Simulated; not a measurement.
Dissociation curve of AlC (cation, charge +1), lowest triplet found (which spin is the ground state isn't settled by this scan).

UKS-PBE0 = unrestricted PBE0/aug-cc-pVDZ; UKS-B3LYP = unrestricted B3LYP/aug-cc-pVDZ run with an electronic-structure code; UKS-PBE = unnamed code with unrestricted PBE/aug-cc-pVDZ; NEVPT2 = SC NEVPT2 on CASSCF(6,8)/aug-cc-pVDZ, frozen core; MRCISD+Q = FIC MRCISD+Q on CASSCF(6,8)/aug-cc-pVDZ, frozen core; NEVPT4(SD) = FIC NEVPT4(SD) on CASSCF(6,8)/aug-cc-pVDZ, frozen core; FCI = full CI/aug-cc-pVDZ, frozen core.

Cost and accuracy over the 11 points of the scan, with FCI as yardstick. Costs are rough ratios of core time on shared cores, each with its mean field (Kohn-Sham runs search longer for lower solutions than correlated ones do); the miss is the largest error against full CI of the curve after the mean shift, in eV.

```
level       relative cost  largest error
----------  -------------  -------------
UKS-PBE0                1          0.275
UKS-B3LYP               1          0.216
UKS-PBE                 2          0.169
NEVPT2                  2          0.009
MRCISD+Q                2          0.012
NEVPT4(SD)              3          0.015
```

Costs within a factor of two of each other count as equal.

The scan ran from 1.43 to 6.71 Å; beyond the distances shown full CI changes its symmetry label. The unrestricted determinant behind UKS-PBE0 is spin-contaminated at 1.43 to 2.22 Å (<S²> up to 2.7, against 2.00 for a pure triplet). The unrestricted determinant behind UKS-B3LYP is spin-contaminated at 1.43 to 2.15 Å (<S²> up to 2.5, against 2.00 for a pure triplet). The unrestricted determinant behind UKS-PBE is spin-contaminated at 1.43 to 2.15 Å (<S²> up to 2.4, against 2.00 for a pure triplet). Also computed but left out beside FCI, since their determinant holds another spin at the minimum (<S²> over 0.7 above the pure value): UHF, UMP2, UCCSD, UCCSD(T), UCCSDT, UCCSDT(Q).
